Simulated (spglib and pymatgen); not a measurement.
Simulated powder pattern, Cu Kα, λ = 1.54184 Å (kinematic, ideal powder, no thermal factors, no anomalous dispersion; the 14 strongest lines at most, above 1 %, up to 2θ = 90°):

```
2θ (°)  I/Imax (%)
------  ----------
26.82          100
27.98           29
32.52           36
35.51           16
36.42          9.0
43.42          8.5
46.65           28
48.80           31
54.63           26
55.28           16
68.11          7.9
69.81           19
75.17          6.0
77.35          8.7
```

### Question
Pick the candidate that matches the pattern.
A. RbFeS2, Immm (No. 71), a = 5.3493 Å, b = 6.8121 Å, c = 11.5308 Å, α = β = γ = 90.00°
B. Rb2FeF4, I4/mmm (No. 139), a = b = 4.2287 Å, c = 13.4610 Å, α = β = γ = 90.00°
C. RbFeF4, P4/mmm (No. 123), a = b = 3.8941 Å, c = 6.3781 Å, α = β = γ = 90.00°
D. RbFe2S3, Cmcm (No. 63), a = 9.2251 Å, b = 11.4578 Å, c = 5.4839 Å, α = β = γ = 90.00°

### Answer
C, RbFeF4, P4/mmm (No. 123), a = b = 3.8941 Å, c = 6.3781 Å, α = β = γ = 90.00°

Other candidates: Rb2FeF4, DFT-relaxed, Materials Project mp-1206640; RbFeS2, DFT-relaxed, Materials Project mp-1078517; RbFe2S3, DFT-relaxed, Materials Project mp-3787.

Structure: Materials Project mp-556646, relaxed with DFT. Analysis: spglib and pymatgen, 0.01 Å.
